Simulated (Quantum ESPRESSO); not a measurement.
# 1T-SnTe2, 2 layers, AA stacking: a series in the field along the normal, part 2 of 4

What law, if any, do the results for 1T-SnTe2, 2 layers, AA stacking follow against the field along the normal?

Quantum ESPRESSO 7.5; plane-wave DFT, PBE, GBRV ultrasoft pseudopotentials.

So far. Step 2 (Variable-cell relaxation of the reference):  The last row is no step: it is a fresh SCF in the final cell with a new plane-wave basis, -127 meV from the row before.

## Step 3: Self-consistent run, 0 V/Å

The self-consistent run of this member.

Level of this step: plane-wave DFT, PBE, GBRV ultrasoft pseudopotentials (Quantum ESPRESSO 7.5).

The input, m0.scf.in:

```
&control
  prefix = 'm0.scf'
  outdir = './out'
  pseudo_dir = './pseudo'
  calculation = 'scf'
  tprnfor = .true.
  tefield = .true.
  dipfield = .true.
/
&system
  ibrav = 0
  nat = 6
  ntyp = 2
  ecutwfc = 40
  ecutrho = 200
  occupations = 'smearing'
  smearing = 'fd'
  degauss = 0.002
  edir = 3
  emaxpos = 0.97
  eopreg = 0.04
  eamp = 0.0
  nbnd = 32
/
&electrons
  conv_thr = 1e-09
  mixing_beta = 0.4
  electron_maxstep = 120
  mixing_mode = 'plain'
/
ATOMIC_SPECIES
  Te  127.6000  te_pbe_v1.uspp.F.UPF
  Sn  118.7100  sn_pbe_v1.4.uspp.F.UPF
CELL_PARAMETERS angstrom
  4.15399476400000 0.00000000000000 0.00000000000000
  -2.07699738200000 3.59746499300000 0.00000000000000
  0.00000000000000 0.00000000000000 26.20469220500000
ATOMIC_POSITIONS crystal
  Te  0.666666666700 0.333333333300 0.320411487600
  Sn  0.000000000000 0.000000000000 0.386763608800
  Te  0.333333333300 0.666666666700 0.456850181100
  Te  0.666666666700 0.333333333300 0.543149818900
  Sn  0.000000000000 0.000000000000 0.613236391200
  Te  0.333333333300 0.666666666700 0.679588512400
K_POINTS automatic
  6 6 1 0 0 0
```

Started as:

```bash
OMP_NUM_THREADS=1 mpirun -n 4 pw.x -nk 2 -in m0.scf.in > m0.scf.out
```

Log:

```text
[banner, memory and clock lines left out]
Program PWSCF v.7.5 starts
[citation notice left out]

[...]
bravais-lattice index     =            0
     lattice parameter (alat)  =       7.8499  a.u.
     unit-cell volume          =    2642.6411 (a.u.)^3
     number of atoms/cell      =            6
     number of atomic types    =            2
     number of electrons       =        52.00
     number of Kohn-Sham states=           32
     kinetic-energy cutoff     =      40.0000  Ry
     charge density cutoff     =     200.0000  Ry
     scf convergence threshold =      1.0E-09
     mixing beta               =       0.4000
     number of iterations used =            8  plain     mixing
     Exchange-correlation=  SLA  PW   PBX  PBC
                           (   1   4   3   4   0   0   0)

[...]
PseudoPot. # 1 for Te read from file:
     ./pseudo/te_pbe_v1.uspp.F.UPF
     Pseudo is Ultrasoft + core correction, Zval =  6.0
     Generated by new atomic code, or converted to UPF format
     Using radial grid of  891 points,  5 beta functions with:
                l(1) =   0
                l(2) =   0
                l(3) =   1
                l(4) =   1
                l(5) =   2
     Q(r) pseudized with  6 coefficients,  rinner =    1.800   1.800   1.800
                                                       1.800   1.800

     PseudoPot. # 2 for Sn read from file:
     ./pseudo/sn_pbe_v1.4.uspp.F.UPF
     Pseudo is Ultrasoft + core correction, Zval = 14.0
     Generated by new atomic code, or converted to UPF format
     Using radial grid of  891 points,  6 beta functions with:
                l(1) =   0
                l(2) =   0
                l(3) =   1
                l(4) =   1
                l(5) =   2
                l(6) =   2
     Q(r) pseudized with  8 coefficients,  rinner =    1.350   1.350   1.350
                                                       1.350   1.350

     atomic species   valence    mass     pseudopotential
     Te                6.00   127.60000     Te( 1.00)
     Sn               14.00   118.71000     Sn( 1.00)

     No symmetry found

[...]
number of k points=    20  Fermi-Dirac smearing, width (Ry)=  0.0020
[...]
Dense  grid:   126409 G-vectors     FFT dimensions: (  36,  36, 225)

     Smooth grid:    90259 G-vectors     FFT dimensions: (  32,  32, 200)

     Initial potential from superposition of free atoms

     starting charge      49.9990, renormalised to      52.0000

     negative rho (up, down):  2.250E-04 0.000E+00

     Adding external electric field

     Computed dipole along edir(3) :
        Dipole               -0.0000 Ry au,         -0.0000 Debye
        Dipole field         -0.0000 Ry au,

        Potential amp.        0.0000 Ry
        Total length         47.5389 bohr

     Starting wfcs are   34 randomized atomic wfcs

     per-process dynamical memory:    73.3 Mb

     Self-consistent Calculation

     iteration #  1     ecut=    40.00 Ry     beta= 0.40
     Davidson diagonalization with overlap
     ethr =  1.00E-02,  avg # of iterations =  2.5

     negative rho (up, down):  1.575E-05 0.000E+00

     Adding external electric field

     Computed dipole along edir(3) :
        Dipole                0.0000 Ry au,          0.0001 Debye
        Dipole field          0.0000 Ry au,

        Potential amp.       -0.0000 Ry
        Total length         47.5389 bohr

     total energy              =    -424.37503330 Ry
     estimated scf accuracy    <       0.78763342 Ry

     iteration #  2     ecut=    40.00 Ry     beta= 0.40
[...]
negative rho (up, down):  8.986E-06 0.000E+00

[...]
Dipole               -0.0002 Ry au,         -0.0006 Debye
[...]
total energy              =    -424.43672157 Ry
     estimated scf accuracy    <       0.21121760 Ry

     iteration #  3     ecut=    40.00 Ry     beta= 0.40
[...]
negative rho (up, down):  1.150E-05 0.000E+00

[...]
Dipole                0.0001 Ry au,          0.0003 Debye
[...]
total energy              =    -424.38968794 Ry
     estimated scf accuracy    <       1.20644743 Ry

     iteration #  4     ecut=    40.00 Ry     beta= 0.40
[...]
negative rho (up, down):  2.147E-05 0.000E+00

[...]
Dipole               -0.0041 Ry au,         -0.0103 Debye
[...]
total energy              =    -424.50457695 Ry
     estimated scf accuracy    <       0.02567782 Ry

     iteration #  5     ecut=    40.00 Ry     beta= 0.40
[...]
negative rho (up, down):  4.929E-05 0.000E+00

[...]
Dipole                0.0880 Ry au,          0.2238 Debye
[...]
total energy              =    -424.50600389 Ry
     estimated scf accuracy    <       0.00413879 Ry

     iteration #  6     ecut=    40.00 Ry     beta= 0.40
[...]
c_bands:  1 eigenvalues not converged
     c_bands:  1 eigenvalues not converged
[...]
negative rho (up, down):  5.671E-05 0.000E+00

[...]
Dipole               -0.0016 Ry au,         -0.0040 Debye
[...]
total energy              =    -424.50386783 Ry
     estimated scf accuracy    <       0.10538021 Ry

[...]
iteration # 13     ecut=    40.00 Ry     beta= 0.40
[...]
negative rho (up, down):  7.238E-05 0.000E+00

[...]
Dipole                0.0000 Ry au,          0.0000 Debye
[...]
total energy              =    -424.50693121 Ry
     estimated scf accuracy    <       0.00000002 Ry

     iteration # 14     ecut=    40.00 Ry     beta= 0.40
[...]
negative rho (up, down):  7.245E-05 0.000E+00

[...]
Dipole               -0.0000 Ry au,         -0.0000 Debye
[...]
total energy              =    -424.50693121 Ry
     estimated scf accuracy    <          3.2E-09 Ry

     iteration # 15     ecut=    40.00 Ry     beta= 0.40
[...]
negative rho (up, down):  7.250E-05 0.000E+00

[...]
Dipole               -0.0000 Ry au,         -0.0000 Debye
[...]
total energy              =    -424.50693121 Ry
     estimated scf accuracy    <          1.2E-09 Ry

     iteration # 16     ecut=    40.00 Ry     beta= 0.40
[...]
negative rho (up, down):  7.257E-05 0.000E+00

[...]
Dipole                0.0001 Ry au,          0.0002 Debye
[...]
End of self-consistent calculation

          k = 0.0000 0.0000 0.0000 ( 11217 PWs)   bands (ev):

   -20.6910 -20.6910 -20.6910 -20.6910 -20.6676 -20.6675 -20.6656 -20.6656
   -20.6655 -20.6655 -11.9235 -11.2434 -10.6221  -9.7455  -5.7164  -4.5836
    -1.4266  -0.3733  -0.3733  -0.0120   0.1400   0.1400   0.3273   0.3273
     0.7096   0.7096   1.2645   2.1715   3.1624   3.5306   3.5306   3.7550

          k = 0.0000 0.1925 0.0000 ( 11236 PWs)   bands (ev):

   -20.6949 -20.6948 -20.6875 -20.6875 -20.6681 -20.6680 -20.6648 -20.6647
   -20.6645 -20.6644 -11.6719 -11.0008 -10.4201  -9.6200  -5.6546  -4.9066
    -2.1218  -1.4997  -1.3075  -0.9968  -0.8626  -0.5510  -0.4143   0.1738
     0.8496   0.8663   1.4042   2.3035   3.5869   3.9659   4.2357   4.4488

[...]
the Fermi energy is     0.9504 ev

!    total energy              =    -424.50693122 Ry
     estimated scf accuracy    <          1.3E-10 Ry
     smearing contrib. (-TS)   =      -0.00056645 Ry
     internal energy E=F+TS    =    -424.50636476 Ry

     The total energy is F=E-TS. E is the sum of the following terms:
     one-electron contribution =   -1878.38880370 Ry
     hartree contribution      =     956.33254900 Ry
     xc contribution           =    -143.78367460 Ry
     ewald contribution        =     641.33356454 Ry
     electric field correction =       0.00000000 Ry

     convergence has been achieved in  16 iterations

     negative rho (up, down):  7.257E-05 0.000E+00

     Forces acting on atoms (cartesian axes, Ry/au):

     atom    1 type  1   force =     0.00000008   -0.00000002   -0.00428793
     atom    2 type  2   force =    -0.00000024   -0.00000010   -0.00221252
     atom    3 type  1   force =     0.00000008    0.00000002   -0.00553060
     atom    4 type  1   force =     0.00000005   -0.00000002    0.00552247
     atom    5 type  2   force =    -0.00000001    0.00000010    0.00222937
     atom    6 type  1   force =     0.00000003    0.00000002    0.00427920

     Total force =     0.010375     Total SCF correction =     0.000045

[...]
```

Elapsed: 56 s, on 4 MPI ranks of Arm Neoverse V1, shared host; peak memory 0.55 GiB; 3.8 min of CPU time.

This step gave:

- free energy: -5775.7110 eV
- energy at zero smearing: -5775.7072 eV
- Fermi energy: 0.9504 eV
- dipole along the normal: 4.16e-5 e·Å
- valence top, on the run's zero: 0.9828 eV
- conduction bottom, on the run's zero: 0.5046 eV

By band count these two levels touch or overlap: there is no gap, and they are no band edges.

## Step 4: Potential by pp.x, 0 V/Å

plot_num = 11 writes the bare and Hartree potential, from which vacuum levels or, in a crystal, the mean potential are read.

The input, m0.pot.in:

```
&inputpp
  prefix = 'm0.scf'
  outdir = './out'
  filplot = 'm0.pot.dat'
  plot_num = 11
/
```

Started as:

```bash
OMP_NUM_THREADS=1 mpirun -n 4 pp.x -in m0.pot.in > m0.pot.out
```

Log:

```text
[banner, memory and clock lines left out]
Program POST-PROC v.7.5 starts

          URL

     ./out/m0.scf.save/

     IMPORTANT: XC functional enforced from input :
     Exchange-correlation= PBE
                           (   1   4   3   4   0   0   0)
     Any further DFT definition will be discarded
     Please, verify this is what you really want

     negative rho (up, down):  7.257E-05 0.000E+00

     Adding external electric field

     Computed dipole along edir(3) :
        Dipole                0.0001 Ry au,          0.0002 Debye
        Dipole field          0.0000 Ry au,

        Potential amp.       -0.0000 Ry
        Total length         47.5389 bohr

     Calling punch_plot, plot_num =  11

     Adding external electric field

     Computed dipole along edir(3) :
        Dipole                0.0001 Ry au,          0.0002 Debye
        Dipole field          0.0000 Ry au,

        Potential amp.       -0.0000 Ry
        Total length         47.5389 bohr

     Writing data to file  m0.pot.dat
     Message from routine chdens:
     namelist plot not found or invalid, exiting
```

Elapsed: 1.1 s, on 4 MPI ranks; peak memory 0.13 GiB; 4.2 s of CPU time.

This step gave:

| Property | Result |
| --- | --- |
| work function of the upper face | 4.878 eV |
| slope of the potential above | 8.45e-5 eV/Å |
| upper vacuum line continued to the top atoms, over the Fermi level | 4.877 eV |
| work function of the lower face | 4.878 eV |
| slope of the potential below | -5.76e-5 eV/Å |
| lower vacuum line continued to the bottom atoms, over the Fermi level | 4.878 eV |

Electrostatic potential energy of an electron, with the sawtooth; zero at the Fermi level. The potential energy, planar mean by z:

z (Å), potential energy, planar mean (eV) and a bar from the least value:
```
        0        4.9 ################
        1        4.9 ################
        2        4.9 ################
        3        4.9 ################
        4        4.9 ################
        5        4.9 ################
        6        4.8 ################
        7        3.9 ###############
        8       11.4 ########################
        9        4.2 ################
       10       -9.1 
       11       -2.4 ########
       12       16.6 ##############################
       13        0.6 ###########
       14       14.6 ############################
       15        0.5 ###########
       16       -9.3 
       17       -1.1 ##########
       18       15.4 #############################
       19        3.1 ##############
       20        4.8 ################
       21        4.9 ################
       22        4.9 ################
       23        4.9 ################
       24        4.9 ################
       25        4.9 ################
       26        4.9 ################
```

(Part 2 of 4 ends here.)

[Logs are printed without paths, hosts, clocks, repeated set-up lines and the standing remarks that a program may print on its own settings, such as how far it seeks lower states.]

[Hosts, paths, dates, database ids (printed as entryN), source tags and the programs' standing remarks are cut or masked in the printed files.]

[Maps of the electrostatic potential energy from the unnamed code leave out the sawtooth potential of an applied field or a dipole correction, so their vacuum need not be flat; planar profiles and work functions include it.]
